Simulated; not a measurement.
DFT, r2SCAN, plane waves, the program's default PAW files: KRuF6, atoms displaced (from the phase in space group 166, mp-8013) (F6KRu), 8 atoms, spin-polarised from a ferromagnetic start (2 μB on Ru). Basis and mesh were picked for this test and aren't claimed converged.

```yaml
cell: 4.96, 4.96, 4.96 Å; 98, 98, 98°
distance_to_the_nearest_atom: 1.84 to 2.74 Å
task: single point
k mesh: 4×4×4
hamiltonian.xc: r2scan
kind_of_files: paw
scf.occupations.method: fermi_dirac
scf.occupations.width: 0.05 eV
output.forces: true
magnetization.spin_polarized: true
binding of workers (--pin): off
k-point pools (--kpoint-pools): 1
memory maximum (--max-ram): 8GiB
accuracy: medium (default)
basis.precision: auto (default)
basis.xc_grid: 4 (default)
scf.eigensolver.kind: auto (default)
scf.convergence.dr2_threshold: 1e-07 (default)
scf.lower_state_search: light (default)
k-points after symmetry (for each spin): 36
bands_at_the_start: 43
electrons: 67
plane waves at Γ: 2985
cutoff (eV): 500
FFT grid: 40×40×40
symmetry_operations: 1
```

Settings of this run: scf.mixing.algorithm = anderson, scf.mixing.preconditioner = auto, scf.mixing.ndim = 1, scf.algorithm = auto; 4 threads.

```tsv
iteration	dr2 (eV)	Hψ
1	5.70e0	13243
2	2.54e0	6088
3	1.60e0	3897
4	1.03e0	3890
5	6.58e-1	3793
6	4.21e-1	3456
7	2.80e-1	3509
8	1.71e-1	3442
9	1.15e-1	3785
10	7.97e-2	3370
11	5.50e-2	3285
12	3.79e-2	3262
13	2.59e-2	3185
14	1.77e-2	3118
…	…	…
25	3.15e-4	3104
26	2.20e-4	3096
27	1.54e-4	3096
28	1.08e-4	3097
29	7.57e-5	3098
30	5.31e-5	3097
31	3.72e-5	3096
32	2.61e-5	3104
…	…	…
41	1.10e-6	3096
42	7.73e-7	3096
43	5.44e-7	3104
44	3.84e-7	3105
45	2.70e-7	3096
46	1.90e-7	3104
47	1.34e-7	3097
48	9.46e-8	5994
```

It converged after 48 SCF iterations (all cycles of the run, searches included).

Problem. The cycle is slow. Which setting should be changed?

Solution. Several could match; the one computed here: scf.mixing.ndim = 16 (14 SCF iterations (all cycles of the run, searches included)) or scf.mixing.ndim = not set (17 SCF iterations (all cycles of the run, searches included)), all else kept. The other changes of this size gave: scf.mixing.ndim = 4 (18). The first change moves the result by: energy under 0.001 meV/atom, forces (largest component) 0.018 meV/Å, magnetization under 0.001 μB/atom, absolute magnetization under 0.001 μB/atom. Counts are of single runs.

Keys are those of the program.
